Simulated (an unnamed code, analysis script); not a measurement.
# Stoner picture of LaCrAsO, part 2 of 2

Wanted: E(M), the field that holds each moment, and the spin susceptibility of LaCrAsO.

unnamed code; PBE, PAW set soft_2.

So far. Step 3 (The same state on a denser mesh): The run ends ferromagnetic, with a net moment of 4.72 μB a cell, against 4.71 μB on the first mesh. Step 4 (Without spin): The free collinear run lies 555 meV below it.

In doubt: warnings of the run leave room for a lower electronic state (step 10), so energies may not be the lowest and differences between runs may mislead.

## Step 5: Without spin, levels printed

Level of this step: unnamed-code DFT without spin polarisation; PBE, PAW default (unnamed code).

The input, input.yaml:

```yaml
crystal:
  lattice:
    - [4.0412, 0.0, 0.0]
    - [0.0, 4.0412, 0.0]
    - [0.0, 0.0, 8.9863]
  atoms:
    - { symbol: La, position: [0.5, 0.0, 0.1365] }
    - { symbol: La, position: [0.0, 0.5, 0.8635] }
    - { symbol: Cr, position: [0.0, 0.0, 0.5] }
    - { symbol: Cr, position: [0.5, 0.5, 0.5] }
    - { symbol: As, position: [0.5, 0.0, 0.6625] }
    - { symbol: As, position: [0.0, 0.5, 0.3375] }
    - { symbol: O, position: [0.0, 0.0, 0.0] }
    - { symbol: O, position: [0.5, 0.5, 0.0] }
kpoints:
  mp_grid: { grid: [10, 10, 5] }
hamiltonian:
  xc: pbe
scf:
  occupations: { method: fermi_dirac, width: 0.05 }
  max_iter: 120
  convergence: { dr2_threshold: 1.0e-08 }
basis:
  ecutwfc: 420.0
output:
  eigenvalues: true
```

Command:

```sh
dft run input.yaml --threads 1 --pin off --max-ram 2560MiB --backend cpu --events-out ev --progress --plain --runs-dir out
```

Numbers of over 12 decimals in the logs are rounded to 6 here.

Log:

```text
[...]
Crystal: 8 atoms, lattice volume = 146.758 Å³
Basis set: ecut = 420 eV, 2887 PW (Γ)
Bands: 56, of which v1, the nominal top of the filled ones, is band 46 counted from 1 (45 counted from 0)
Symmetry: 16 space group operations
[...]
k-points: 63 of 500
[...]
--- Band table (eV; the first three rows and the last of 63) ---
  k-point 0: bands = [... 42 lower, 10.4533, 11.9869, 12.1464, 12.9115, 13.0286, 13.0286, 13.0733, 13.8065, ... 6 higher]
  k-point 1: bands = [... 42 lower, 10.4534, 12.0269, 12.1709, 12.7720, 13.0290, 13.0290, 13.0725, 13.8065, ... 6 higher]
  k-point 2: bands = [... 42 lower, 10.4534, 12.0978, 12.2497, 12.5240, 13.0299, 13.0299, 13.0706, 13.8064, ... 6 higher]
  k-point 62: bands = [... 42 lower, 10.9810, 10.9810, 11.1367, 11.1367, 12.2478, 12.2478, 12.7775, 12.7775, ... 6 higher]
[key lines of the parts left out:]
SCF converged after 11 iterations
Free energy (F): -30111.346867 eV
Fermi energy:    12.250429 eV
```

Run time: 48 s. Hardware: 1 thread of Arm Neoverse V1, shared host; peak memory 0.65 GiB.

## Step 6: Total moment fixed at 0.682 μB

Two Fermi levels, one a spin, hold the total moment exactly, which reaches states that a free run would leave.

input.yaml, the sections that differ from step 5:

```yaml
crystal:
  lattice:
    - [4.0412, 0.0, 0.0]
    - [0.0, 4.0412, 0.0]
    - [0.0, 0.0, 8.9863]
  atoms:
    - { symbol: La, position: [0.5, 0.0, 0.1365] }
    - { symbol: La, position: [0.0, 0.5, 0.8635] }
    - { symbol: Cr, position: [0.0, 0.0, 0.5], spin: 0.341 }
    - { symbol: Cr, position: [0.5, 0.5, 0.5], spin: 0.341 }
    - { symbol: As, position: [0.5, 0.0, 0.6625] }
    - { symbol: As, position: [0.0, 0.5, 0.3375] }
    - { symbol: O, position: [0.0, 0.0, 0.0] }
    - { symbol: O, position: [0.5, 0.5, 0.0] }
magnetization:
  spin_polarized: true
  initial_magnetization: 0.682
  spin_locking: { lock_magnetization: hard }
# kpoints, hamiltonian, scf, basis: as in step 5
# output: removed
```

Log:

```text
[...]
Crystal: 8 atoms, lattice volume = 146.758 Å³
Basis set: ecut = 420 eV, 2887 PW (Γ)
Bands: 56, of which v1, the nominal top of the filled ones, is band 46 counted from 1 (45 counted from 0)
Symmetry: 16 space group operations
[...]
k-points: 63 of 500
[...]
Starting moments: Σ|m| = 0.682 μB on 2 of 8 sites
[...]
SCF iter   1: F=—  HF=-30116.505242 eV  |F-HF|=—  |Δ(HF+E_count)|=         —  Δρ=5.57e-2 (↑5.57e-2 ↓5.12e-2)  dr2=4.45e1  dr2_m=8.82e-2  M=0.682 μB ∫|m|=1.314 μB  β_m=0.30  ethr=3.10e-3  ⟨swp⟩=7.1  Hψ=27940  notcnv=0  defer=13
[...]
SCF iter  17: F=-30111.397761 eV  HF=-30111.397761 eV  |F-HF|=1.34e-9  |Δ(HF+E_count)|=  7.57e-10  Δρ=5.38e-7 (↑5.38e-7 ↓3.94e-7)  dr2=1.64e-9  dr2_m=1.41e-10  M=0.682 μB ∫|m|=0.919 μB  ethr=1.01e-11  ⟨swp⟩=2.0  Hψ=20330  notcnv=0
SCF 1 converged in 17 iterations: F = -30111.397761 eV  dr2 = 1.64e-9
[...]
Symmetry: 8 space group operations
k-points: 63 of 500 (time reversal used)
[...]
SCF iter   3: F=-30111.397761 eV  HF=-30111.397761 eV  |F-HF|=1.01e-8  |Δ(HF+E_count)|=   1.15e-8  Δρ=1.28e-6 (↑1.28e-6 ↓9.78e-7)  dr2=1.00e-8  dr2_m=9.95e-11  M=0.682 μB ∫|m|=0.919 μB  ethr=1.78e-12  ⟨swp⟩=1.9  Hψ=22923  notcnv=0
SCF 2 converged in 3 iterations: F = -30111.397761 eV  dr2 = 1.00e-8
WARN: the run takes no state from an SCF along what the orbitals of the run's state read of its open shells (or to have them read: on a GPU, or by another smearing), with 8 of the crystal's symmetry operations given up: the memory left no room for the minimisation of its SCF, so that no field was tried
SCF converged after 17 iterations
Stability checked in part: among states of this total moment the steps that led to this state did not find it unstable. No probe was made; neither looks for a lower state of another moment (fixed_total_moment; see scf.lower_state_search)
Magnetization: 0.6820 μB (46.3410 up, 45.6590 down)
Absolute magnetization: 0.9163 μB (∫|ρ↑−ρ↓|, with the PAW one-centre terms)
[...]
Per-site moments (μB) at R_I (Å): [(-0.00482175, 0.975058), (-0.00482175, 0.975058), (0.358526, 1.028377), (0.358526, 1.028377), (-0.017344, 1.028377), (-0.017344, 1.028377), (-0.00141977, 0.975058), (-0.00141977, 0.975058)]
Free energy (F): -30111.397761 eV
[...]
Internal energy: -30111.332370 eV  (E = F + TS)
E sigma→0 (E₀):  -30111.365066 eV
Entropy (-TS):   -0.065391 eV (-8.174 meV/atom)
Fermi energy:    12.268066 (↑ 12.130607, ↓ 12.405524) eV
[...]
```

Wall time 4.2 min (1 thread); peak memory 1 GiB.

The energy is -50.9 meV from the state without spin, and the largest site carries 0.359 μB.

## Step 7: Total moment fixed at 1.364 μB

input.yaml, the sections that differ from step 6:

```yaml
crystal:
  lattice:
    - [4.0412, 0.0, 0.0]
    - [0.0, 4.0412, 0.0]
    - [0.0, 0.0, 8.9863]
  atoms:
    - { symbol: La, position: [0.5, 0.0, 0.1365] }
    - { symbol: La, position: [0.0, 0.5, 0.8635] }
    - { symbol: Cr, position: [0.0, 0.0, 0.5], spin: 0.682 }
    - { symbol: Cr, position: [0.5, 0.5, 0.5], spin: 0.682 }
    - { symbol: As, position: [0.5, 0.0, 0.6625] }
    - { symbol: As, position: [0.0, 0.5, 0.3375] }
    - { symbol: O, position: [0.0, 0.0, 0.0] }
    - { symbol: O, position: [0.5, 0.5, 0.0] }
magnetization:
  spin_polarized: true
  initial_magnetization: 1.364
  spin_locking: { lock_magnetization: hard }
# kpoints, hamiltonian, scf, basis: as in step 6
```

Log:

```text
[...]
Crystal: 8 atoms, lattice volume = 146.758 Å³
Basis set: ecut = 420 eV, 2887 PW (Γ)
Bands: 57, of which v1, the nominal top of the filled ones, is band 46 counted from 1 (45 counted from 0)
Symmetry: 16 space group operations
[...]
k-points: 63 of 500
[...]
Starting moments: Σ|m| = 1.364 μB on 2 of 8 sites
[...]
Per-site moments (μB) at R_I (Å): [(-0.00746352, 0.975058), (-0.00746352, 0.975058), (0.700914, 1.028377), (0.700914, 1.028377), (-0.032496, 1.028377), (-0.032496, 1.028377), (-0.00225597, 0.975058), (-0.00225597, 0.975058)]
Free energy (F): -30111.511108 eV
[...]
Internal energy: -30111.465470 eV  (E = F + TS)
E sigma→0 (E₀):  -30111.488289 eV
Entropy (-TS):   -0.045638 eV (-5.705 meV/atom)
Fermi energy:    12.281921 (↑ 12.106572, ↓ 12.457271) eV
[...]
[key lines of the parts left out:]
SCF converged after 16 iterations
Magnetization: 1.3640 μB (46.6820 up, 45.3180 down)
```

Run time: 3.9 min. Hardware: 1 thread; peak memory 1 GiB.

The energy is -164 meV from the state without spin, and the largest site carries 0.701 μB.

## Step 8: Total moment fixed at 3.41 μB

input.yaml, the sections that differ from step 7:

```yaml
crystal:
  lattice:
    - [4.0412, 0.0, 0.0]
    - [0.0, 4.0412, 0.0]
    - [0.0, 0.0, 8.9863]
  atoms:
    - { symbol: La, position: [0.5, 0.0, 0.1365] }
    - { symbol: La, position: [0.0, 0.5, 0.8635] }
    - { symbol: Cr, position: [0.0, 0.0, 0.5], spin: 1.705 }
    - { symbol: Cr, position: [0.5, 0.5, 0.5], spin: 1.705 }
    - { symbol: As, position: [0.5, 0.0, 0.6625] }
    - { symbol: As, position: [0.0, 0.5, 0.3375] }
    - { symbol: O, position: [0.0, 0.0, 0.0] }
    - { symbol: O, position: [0.5, 0.5, 0.0] }
magnetization:
  spin_polarized: true
  initial_magnetization: 3.41
  spin_locking: { lock_magnetization: hard }
# kpoints, hamiltonian, scf, basis: as in step 7
```

Log:

```text
[...]
Crystal: 8 atoms, lattice volume = 146.758 Å³
Basis set: ecut = 420 eV, 2887 PW (Γ)
Bands: 58, of which v1, the nominal top of the filled ones, is band 46 counted from 1 (45 counted from 0)
Symmetry: 16 space group operations
[...]
k-points: 63 of 500
[...]
Starting moments: Σ|m| = 3.41 μB on 2 of 8 sites
[...]
Per-site moments (μB) at R_I (Å): [(-0.00924962, 0.975058), (-0.00924962, 0.975058), (1.666917, 1.028377), (1.666917, 1.028377), (-0.069949, 1.028377), (-0.069949, 1.028377), (-0.00190429, 0.975058), (-0.00190429, 0.975058)]
Free energy (F): -30111.810302 eV
[...]
Internal energy: -30111.768546 eV  (E = F + TS)
E sigma→0 (E₀):  -30111.789424 eV
Entropy (-TS):   -0.041756 eV (-5.219 meV/atom)
Fermi energy:    12.378935 (↑ 12.260885, ↓ 12.496985) eV
[...]
[key lines of the parts left out:]
SCF converged after 18 iterations
Magnetization: 3.4100 μB (47.7050 up, 44.2950 down)
```

Wall time 2.4 min (1 thread); peak memory 0.95 GiB.

The energy is -463 meV from the state without spin, and the largest site carries 1.67 μB.

## Step 9: Total moment fixed at 6.138 μB

input.yaml, the sections that differ from step 8:

```yaml
crystal:
  lattice:
    - [4.0412, 0.0, 0.0]
    - [0.0, 4.0412, 0.0]
    - [0.0, 0.0, 8.9863]
  atoms:
    - { symbol: La, position: [0.5, 0.0, 0.1365] }
    - { symbol: La, position: [0.0, 0.5, 0.8635] }
    - { symbol: Cr, position: [0.0, 0.0, 0.5], spin: 3.069 }
    - { symbol: Cr, position: [0.5, 0.5, 0.5], spin: 3.069 }
    - { symbol: As, position: [0.5, 0.0, 0.6625] }
    - { symbol: As, position: [0.0, 0.5, 0.3375] }
    - { symbol: O, position: [0.0, 0.0, 0.0] }
    - { symbol: O, position: [0.5, 0.5, 0.0] }
magnetization:
  spin_polarized: true
  initial_magnetization: 6.138
  spin_locking: { lock_magnetization: hard }
# kpoints, hamiltonian, scf, basis: as in step 8
```

Log:

```text
[...]
Crystal: 8 atoms, lattice volume = 146.758 Å³
Basis set: ecut = 420 eV, 2887 PW (Γ)
Bands: 59, of which v1, the nominal top of the filled ones, is band 46 counted from 1 (45 counted from 0)
Symmetry: 16 space group operations
[...]
k-points: 63 of 500
[...]
Starting moments: Σ|m| = 6.138 μB on 2 of 8 sites
[...]
Per-site moments (μB) at R_I (Å): [(0.016327, 0.975058), (0.016327, 0.975058), (2.653257, 1.028377), (2.653257, 1.028377), (-0.076487, 1.028377), (-0.076487, 1.028377), (0.00799302, 0.975058), (0.00799302, 0.975058)]
Free energy (F): -30111.687443 eV
[...]
Internal energy: -30111.654820 eV  (E = F + TS)
E sigma→0 (E₀):  -30111.671131 eV
Entropy (-TS):   -0.032623 eV (-4.078 meV/atom)
Fermi energy:    12.579898 (↑ 12.876141, ↓ 12.283656) eV
[...]
[key lines of the parts left out:]
SCF converged after 18 iterations
Magnetization: 6.1380 μB (49.0690 up, 42.9310 down)
```

The job ended after 2.4 min (1 thread; peak memory 0.96 GiB).

The energy is -341 meV from the state without spin, and the largest site carries 2.65 μB.

5 more runs differ from these in the same keys alone and are tabled below.

## Step 10: No field, tight threshold

A field gives a second route to the same curve. A thousand tesla shift each spin by 58 meV, and the threshold is tightened so that small induced moments are resolved.

The input, input.yaml:

```yaml
crystal:
  lattice:
    - [4.0412, 0.0, 0.0]
    - [0.0, 4.0412, 0.0]
    - [0.0, 0.0, 8.9863]
  atoms:
    - { symbol: La, position: [0.5, 0.0, 0.1365] }
    - { symbol: La, position: [0.0, 0.5, 0.8635] }
    - { symbol: Cr, position: [0.0, 0.0, 0.5], spin: 2.2 }
    - { symbol: Cr, position: [0.5, 0.5, 0.5], spin: 2.2 }
    - { symbol: As, position: [0.5, 0.0, 0.6625] }
    - { symbol: As, position: [0.0, 0.5, 0.3375] }
    - { symbol: O, position: [0.0, 0.0, 0.0] }
    - { symbol: O, position: [0.5, 0.5, 0.0] }
magnetization:
  spin_polarized: true
kpoints:
  mp_grid: { grid: [10, 10, 5] }
hamiltonian:
  xc: pbe
scf:
  occupations: { method: fermi_dirac, width: 0.05 }
  max_iter: 120
  convergence: { dr2_threshold: 1.0e-10 }
basis:
  ecutwfc: 420.0
```

Log:

```text
[...]
Crystal: 8 atoms, lattice volume = 146.758 Å³
Basis set: ecut = 420 eV, 2887 PW (Γ)
Bands: 58, of which v1, the nominal top of the filled ones, is band 46 counted from 1 (45 counted from 0)
Symmetry: 16 space group operations
[...]
k-points: 63 of 500
[...]
Starting moments: Σ|m| = 4.4 μB on 2 of 8 sites
[...]
Per-site moments (μB) at R_I (Å): [(-0.00254047, 0.975058), (-0.00254047, 0.975058), (2.197719, 1.028377), (2.197719, 1.028377), (-0.083002, 1.028377), (-0.083002, 1.028377), (0.000821357, 0.975058), (0.000821357, 0.975058)]
Free energy (F): -30111.902354 eV
[...]
Internal energy: -30111.874948 eV  (E = F + TS)
E sigma→0 (E₀):  -30111.888651 eV
Entropy (-TS):   -0.027406 eV (-3.426 meV/atom)
Fermi energy:    12.497892 eV
[...]
[key lines of the parts left out:]
SCF converged after 21 iterations
Magnetization: 4.7216 μB (48.3608 up, 43.6392 down)
```

The job ended after 2.8 min (1 thread; peak memory 0.95 GiB).

The net moment is 4.72 μB a cell.

## Step 11: Field of 1500 T

input.yaml, as its differences from that of step 10:

```diff
@@ -16,2 +16,3 @@
   spin_polarized: true
+  magnetic_field: 1500.0
 kpoints:
```

Log:

```text
[...]
Crystal: 8 atoms, lattice volume = 146.758 Å³
Basis set: ecut = 420 eV, 2887 PW (Γ)
Bands: 58, of which v1, the nominal top of the filled ones, is band 46 counted from 1 (45 counted from 0)
Symmetry: 16 space group operations
[...]
k-points: 63 of 500
[...]
Starting moments: Σ|m| = 4.4 μB on 2 of 8 sites
[...]
Per-site moments (μB) at R_I (Å): [(0.00164832, 0.975058), (0.00164832, 0.975058), (2.328987, 1.028377), (2.328987, 1.028377), (-0.083449, 1.028377), (-0.083449, 1.028377), (0.002381, 0.975058), (0.002381, 0.975058)]
Free energy (F): -30112.328339 eV
[...]
Internal energy: -30112.300491 eV  (E = F + TS)
E sigma→0 (E₀):  -30112.314415 eV
Entropy (-TS):   -0.027849 eV (-3.481 meV/atom)
Fermi energy:    12.540505 eV
[...]
[key lines of the parts left out:]
SCF converged after 19 iterations
Magnetization: 5.0963 μB (48.5482 up, 43.4518 down)
```

Elapsed: 2.3 min, on 1 thread; peak memory 0.94 GiB.

The net moment is 5.10 μB a cell.

The other 2 runs of this kind were made alike; their results stand in the table below.

## Step 12: Other settings

A test of how the program answers to a changed input.

The input, input.yaml:

```yaml
crystal:
  lattice:
    - [4.0412, 0.0, 0.0]
    - [0.0, 4.0412, 0.0]
    - [0.0, 0.0, 8.9863]
  atoms:
    - { symbol: La, position: [0.5, 0.0, 0.1365] }
    - { symbol: La, position: [0.0, 0.5, 0.8635] }
    - { symbol: Cr, position: [0.0, 0.0, 0.5], spin: 1.705 }
    - { symbol: Cr, position: [0.5, 0.5, 0.5], spin: 1.705 }
    - { symbol: As, position: [0.5, 0.0, 0.6625] }
    - { symbol: As, position: [0.0, 0.5, 0.3375] }
    - { symbol: O, position: [0.0, 0.0, 0.0] }
    - { symbol: O, position: [0.5, 0.5, 0.0] }
magnetization:
  spin_polarized: true
  initial_magnetization: 3.41
  spin_locking: { lock_magnetization: hard }
kpoints:
  mp_grid: { grid: [10, 10, 5] }
hamiltonian:
  xc: pbe
  noncollinear_xc: multicollinear
scf:
  occupations: { method: fermi_dirac, width: 0.05 }
  max_iter: 100
  convergence: { dr2_threshold: 1.0e-08 }
basis:
  ecutwfc: 420.0
```

Command:

```sh
dft run input.yaml --threads 2 --pin off --max-ram 5120MiB --backend cpu --events-out ev --progress --plain --runs-dir out
```

Log:

```text
Error: inconsistent input (hamiltonian.noncollinear_xc, magnetization.noncollinear): multicollinear requires magnetization.noncollinear: true — the multicollinear treatment sphere-averages signed projections of the vector magnetisation, which a collinear or unpolarized run does not carry; enable non-collinear magnetism (with starting moments — the toggle is inert on a moment-less spinor run) or drop the toggle
```

It took 0.03 s on 2 threads; peak memory 0.03 GiB.

The run ended with an error.

The program's message: “Error: inconsistent input (hamiltonian.noncollinear_xc, magnetization.noncollinear): multicollinear requires magnetization.noncollinear: true — the multicollinear treatment sphere-averages signed proj …”

The change that led to it: hamiltonian = {"noncollinear_xc": "multicollinear"}.

## Step 13: The curves

Table of energy less the state without spin by total moment:

```csv
total moment (μB/cell),energy less the state without spin (meV/cell)
0.00,0
0.68,-50.9
1.36,-164
2.05,-278
2.73,-376
3.41,-463
4.09,-530
4.77,-555
5.46,-496
6.14,-341
```

The field that holds a moment is half the difference of the two Fermi levels over μB.

Field that holds the moment against total moment:

```csv
total moment (μB/cell),field that holds the moment (T)
0.68,-2375
1.36,-3029
2.05,-2696
2.73,-2343
3.41,-2039
4.09,-1228
4.77,191
5.46,2644
6.14,5118
```

Site moments:

```csv
total (μB),La no. 1 (μB),La no. 2 (μB),Cr no. 3 (μB),Cr no. 4 (μB),As no. 5 (μB),As no. 6 (μB),O no. 7 (μB),O no. 8 (μB)
0.682,-0.0048,-0.0048,0.3585,0.3585,-0.0173,-0.0173,-0.0014,-0.0014
1.364,-0.0075,-0.0075,0.7009,0.7009,-0.0325,-0.0325,-0.0023,-0.0023
2.046,-0.0088,-0.0088,1.031,1.031,-0.0456,-0.0456,-0.0025,-0.0025
2.728,-0.0096,-0.0096,1.355,1.355,-0.0586,-0.0586,-0.0026,-0.0026
3.41,-0.0092,-0.0092,1.667,1.667,-0.0699,-0.0699,-0.0019,-0.0019
4.092,-0.007,-0.007,1.955,1.955,-0.0785,-0.0785,-9.00e-4,-9.00e-4
4.774,-0.0021,-0.0021,2.217,2.217,-0.0832,-0.0832,0.001,0.001
5.456,0.0062,0.0062,2.447,2.447,-0.0824,-0.0824,0.0041,0.0041
6.138,0.0163,0.0163,2.653,2.653,-0.0765,-0.0765,0.008,0.008
```

The total moment by field:

```csv
field (T),total moment (μB/cell)
0,4.72
300,4.80
600,4.87
1500,5.10
```

Three Landau terms miss the curve as a whole or at its small-moment end, and no Stoner analysis is made here.

## Step 14: Outcome

| Item | Value |
| --- | --- |
| state of the free run | ferromagnetic |
| net moment of the free run | 4.72 μB |
| energy of the free run from the state without spin | -555 meV a cell |
| lowest of the fixed moments tried | M = 4.774 μB, -555 meV |
| dM/dB between 0 and 300 T | 0.265 μB a cell per 1000 T |

At this level the system is magnetic: the free run keeps 2.20 μB on the largest site. No other order was typed. Among the fixed moments, E(M) falls 555 meV below the state without spin and is lowest near 4.774 μB on this grid. The field acts on spins alone. The 13 fixed-moment and field runs took 34 min of wall time, added up. Energies are free energies at a smearing of 0.05 eV, and with partly filled levels differences shift, at times strongly, as the smearing goes to zero.

[Logs and program files are shortened in this print: banners, set-up blocks, solver, clock and traceback lines can be left out without a mark of their own.]

[Logs are printed without paths, hosts, clocks, repeated set-up lines and the standing remarks that a program may print on its own settings, such as how far it seeks lower states.]

[Hosts, paths, dates, database ids (printed as entryN), source tags and the programs' standing remarks are cut or masked in the printed files.]
